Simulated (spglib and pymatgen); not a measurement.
SiNi2P: one structure

The cell below is in an arbitrary setting: basis, origin, orientation and order of atoms are not standard.

```yaml
crystal:
  lattice:
    - [0.00000, 0.00000, 5.87091]
    - [4.98469, -13.66675, 5.87091]
    - [0.00000, 13.66675, 5.87091]
  atoms:
    - { symbol: Ni, position: [0.63795, 0.98988, 0.03072] }
    - { symbol: Ni, position: [0.78113, 0.48643, 0.28451] }
    - { symbol: Ni, position: [0.42601, 0.48643, 0.13963] }
    - { symbol: Ni, position: [0.53111, 0.48988, 0.53072] }
    - { symbol: Ni, position: [0.98327, 0.01380, 0.55464] }
    - { symbol: Ni, position: [0.22051, 0.51380, 0.42424] }
    - { symbol: Ni, position: [0.09011, 0.51380, 0.05464] }
    - { symbol: Ni, position: [0.32561, 0.51725, 0.81533] }
    - { symbol: Ni, position: [0.76835, 0.98988, 0.40032] }
    - { symbol: Ni, position: [0.66151, 0.48988, 0.90032] }
    - { symbol: Ni, position: [0.86437, 0.01725, 0.17045] }
    - { symbol: Ni, position: [0.53213, 0.98643, 0.63963] }
    - { symbol: Ni, position: [0.88725, 0.98643, 0.78451] }
    - { symbol: Ni, position: [0.11367, 0.01380, 0.92424] }
    - { symbol: Ni, position: [0.21949, 0.01725, 0.31533] }
    - { symbol: Ni, position: [0.97049, 0.51725, 0.67045] }
    - { symbol: P, position: [0.26508, 0.68601, 0.84252] }
    - { symbol: P, position: [0.24986, 0.18601, 0.48078] }
    - { symbol: P, position: [0.88812, 0.18601, 0.34252] }
    - { symbol: P, position: [0.48654, 0.31767, 0.11244] }
    - { symbol: P, position: [0.12480, 0.31767, 0.97418] }
    - { symbol: P, position: [0.62682, 0.68601, 0.98078] }
    - { symbol: P, position: [0.50176, 0.81767, 0.47418] }
    - { symbol: P, position: [0.86350, 0.81767, 0.61244] }
    - { symbol: Si, position: [0.03323, 0.18242, 0.71781] }
    - { symbol: Si, position: [0.59889, 0.82126, 0.85665] }
    - { symbol: Si, position: [0.71839, 0.82126, 0.23715] }
    - { symbol: Si, position: [0.37657, 0.68242, 0.21781] }
    - { symbol: Si, position: [0.25555, 0.32126, 0.35665] }
    - { symbol: Si, position: [0.49607, 0.68242, 0.59831] }
    - { symbol: Si, position: [0.37505, 0.32126, 0.73715] }
    - { symbol: Si, position: [0.15273, 0.18242, 0.09831] }
```

### Question
Reduce this cell to its standard setting and name the space group.

### Answer
Orthorhombic, point group mmm, Pearson symbol oP32; the primitive cell holds 32 atoms. Sites, in one of the equivalent choices of origin:

Space group Pbca (No. 61); a = 4.985 Å, b = 13.667 Å, c = 5.871 Å, α = β = γ = 90.00°

```csv
atom,site,symmetry,x,y,z
Si,8c,1,0.1806,0.0597,0.0783
Ni,8c,1,0.0120,0.4348,0.1966
Ni,8c,1,0.4846,0.1776,0.1969
P,8c,1,0.3158,0.3191,0.0615
```

The structure is the DFT-relaxed one (GGA, GGA+U or r2SCAN) of Materials Project entry mp-510422. By spglib and pymatgen, symprec 0.01 Å.
